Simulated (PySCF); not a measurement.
Gas-phase reaction: GaH2Cl + 2 GaCl2 = 3 GaCl + 2 HCl

Computed with PySCF and rigid-rotor harmonic-oscillator thermochemistry at 1 bar. † marks an energy on the PBE0/def2-TZVP geometry and frequencies; other levels use their own. CCSD(T) freezes the core. 6-31G* has spherical d functions here. Open shells (unrestricted): GaCl2 (multiplicity 2); the rest are closed-shell singlets. B3LYP is the form with VWN-RPA correlation. Ga: all electrons, no relativistic terms. GaH2Cl, GaCl2: computed as isolated molecules; such fragments, hydroxides, amides, oligomers or adducts are transient or little studied in the gas. CCSD(T) isn't extrapolated to the basis-set limit.

B3LYP/6-31G* gives ΔH°(298 K) = -40 kJ.

What do CCSD(T)/def2-TZVPP†, ωB97M-V/def2-TZVP†, B3LYP/def2-TZVP† give?

CCSD(T)/def2-TZVPP†: 11 kJ; ωB97M-V/def2-TZVP†: -10 kJ; B3LYP/def2-TZVP†: -45 kJ. For scale, ΔH°(298 K) is -40 kJ at this level, -10 kJ at ωB97M-V/def2-TZVP†, and runs from -74 to 70 kJ over the 20 levels computed († marks an energy on the PBE0/def2-TZVP geometry).
